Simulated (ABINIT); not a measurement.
Planning a run of ABINIT 10.8.3 on AlP (F-43m). The input:

```
acell 3*1.0 Angstrom
rprim 
  -0.000000000000 2.736483713000 2.736483713000
  2.736483713000 -0.000000000000 2.736483713000
  2.736483713000 2.736483713000 -0.000000000000
ntypat 2
znucl 13 15
natom 2
typat 1 2
xred 
  0.000000000000 0.000000000000 0.000000000000
  0.750000000000 0.750000000000 0.750000000000
pp_dirpath "pseudos"
pseudos "Al.upf, P.upf"
ecut 18
ngkpt 6 6 6
nshiftk 1
shiftk 0 0 0
kptopt 1
chksymbreak 0
istwfk *1
occopt 1
irdwfk 1
optdriver 3
nband 487
ecuteps 13.2
inclvkb 2
awtr 1
symchi 1
indata_prefix "in"
outdata_prefix "out"
tmpdata_prefix "tmp"
```

```sh
OMP_NUM_THREADS=1 mpirun -n 4 abinit run.abi > log
```

Question: Estimate wall time and host memory on 4 MPI ranks of Arm Neoverse V2, shared host.

It took 9.8 min; on shared hardware allow 4.9 min to 20 min. Peak host memory was 3.1 GiB.

[Paths, hosts, dates, memory and timing lines, banners, echoed tables and standing remarks are left out of the program output.]

[Logs are printed without paths, hosts, clocks, repeated set-up lines and the standing remarks that a program may print on its own settings, such as how far it seeks lower states.]

[Runs of the session that timed out or met a known fault of the program may be left out.]

[Hosts, paths, dates, database ids (printed as entryN), source tags and the programs' standing remarks are cut or masked in the printed files.]

[G0W0 gaps are taken among the corrected bands and points alone; a level outside them can change the order at an edge.]

[Where the unnamed code stands beside ABINIT at settings called matched, ABINIT's density can come from a denser mesh and the files from another edition; pairs whose starting gaps differed by over 0.03 eV were left out, so agreement reads better than it is.]
